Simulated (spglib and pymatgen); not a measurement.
The cell below is in an arbitrary setting: basis, origin, orientation and order of atoms are not standard.

```
CELL_PARAMETERS angstrom
     -5.82278    -5.44320    -2.32856
    -11.62922   -20.23865    -2.49757
     -9.96305   -12.37844    -0.40083
ATOMIC_POSITIONS crystal
  Ce 0.44973 0.68422 0.14902
  Mg 0.44973 0.82876 0.14902
  Mg 0.44973 0.53969 0.14902
  Ni 0.44973 0.35014 0.14902
  Ni 0.44973 0.76590 0.65362
  Ni 0.94513 0.09794 0.65362
  Ni 0.95434 0.27051 0.64441
  Ni 0.44973 0.60254 0.64441
  Ni 0.44973 0.18422 0.14902
  Ni 0.44973 0.01831 0.14902
  Ni 0.95434 0.09794 0.14902
  Ni 0.94513 0.27051 0.14902
```

Q: What is the symmetry of this crystal? Give space group, standard cell and sites.

A: Trigonal, point group -3m, Pearson symbol hR12; the primitive cell holds 12 atoms. Sites, in one of the equivalent choices of origin:

Space group R-3m, hexagonal axes (No. 166); a = b = 4.8138 Å, c = 23.4751 Å, α = β = 90.00°, γ = 120.00°

```
atom  site  symmetry       x       y       z
----  ----  --------  ------  ------  ------
Ce      3a       -3m  0.0000  0.0000  0.0000
Mg      6c        3m  0.0000  0.0000  0.1445
Ni     18h        .m  0.5015  0.0031  0.0847
Ni      6c        3m  0.0000  0.0000  0.3341
Ni      3b       -3m  0.0000  0.0000  0.5000
```

Structure: Materials Project mp-13505, relaxed with DFT. Analysis: spglib and pymatgen, 0.01 Å.
